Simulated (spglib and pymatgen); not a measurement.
# La2Pd2Pb structure problem

Space group P4/mbm (No. 127); a = b = 8.0794 Å, c = 3.8778 Å, α = β = γ = 90.00°

```json
[
 {"atom": "La", "site": "4h", "symmetry": "m.2m", "x": "0.3213", "y": "0.1787", "z": "0.5000"},
 {"atom": "Pd", "site": "4g", "symmetry": "m.2m", "x": "0.1229", "y": "0.3771", "z": "0.0000"},
 {"atom": "Pb", "site": "2a", "symmetry": "4/m..", "x": "0.0000", "y": "0.0000", "z": "0.0000"}
]
```

Problem. List the spots of the zero-order Laue zone for the beam along [101].

Solution. one of each Friedel pair, out to 0.68 1/Å (kinematic intensities, thin crystal, no double diffraction; above 0.5 % of the strongest):

```json
[
 {"hkl": "020", "g (1/Å)": "0.248", "d (Å)": "4.040", "I (%)": "2.7"},
 {"hkl": "1 1 -1", "g (1/Å)": "0.312", "d (Å)": "3.208", "I (%)": "11"},
 {"hkl": "1 -1 -1", "g (1/Å)": "0.312", "d (Å)": "3.208", "I (%)": "11"},
 {"hkl": "1 2 -1", "g (1/Å)": "0.378", "d (Å)": "2.644", "I (%)": "100"},
 {"hkl": "1 -2 -1", "g (1/Å)": "0.378", "d (Å)": "2.644", "I (%)": "100"},
 {"hkl": "1 3 -1", "g (1/Å)": "0.469", "d (Å)": "2.133", "I (%)": "12"},
 {"hkl": "1 -3 -1", "g (1/Å)": "0.469", "d (Å)": "2.133", "I (%)": "12"},
 {"hkl": "040", "g (1/Å)": "0.495", "d (Å)": "2.020", "I (%)": "8.3"},
 {"hkl": "1 4 -1", "g (1/Å)": "0.572", "d (Å)": "1.749", "I (%)": "22"},
 {"hkl": "1 -4 -1", "g (1/Å)": "0.572", "d (Å)": "1.749", "I (%)": "22"},
 {"hkl": "2 1 -2", "g (1/Å)": "0.585", "d (Å)": "1.708", "I (%)": "0.6"},
 {"hkl": "2 -1 -2", "g (1/Å)": "0.585", "d (Å)": "1.708", "I (%)": "0.6"},
 {"hkl": "2 2 -2", "g (1/Å)": "0.623", "d (Å)": "1.604", "I (%)": "24"},
 {"hkl": "2 -2 -2", "g (1/Å)": "0.623", "d (Å)": "1.604", "I (%)": "24"},
 {"hkl": "1 5 -1", "g (1/Å)": "0.682", "d (Å)": "1.467", "I (%)": "39"},
 {"hkl": "1 -5 -1", "g (1/Å)": "0.682", "d (Å)": "1.467", "I (%)": "39"}
]
```

The structure is the DFT-relaxed one (GGA, GGA+U or r2SCAN) of Materials Project entry mp-20301. Worked out with spglib and pymatgen to 0.01 Å.
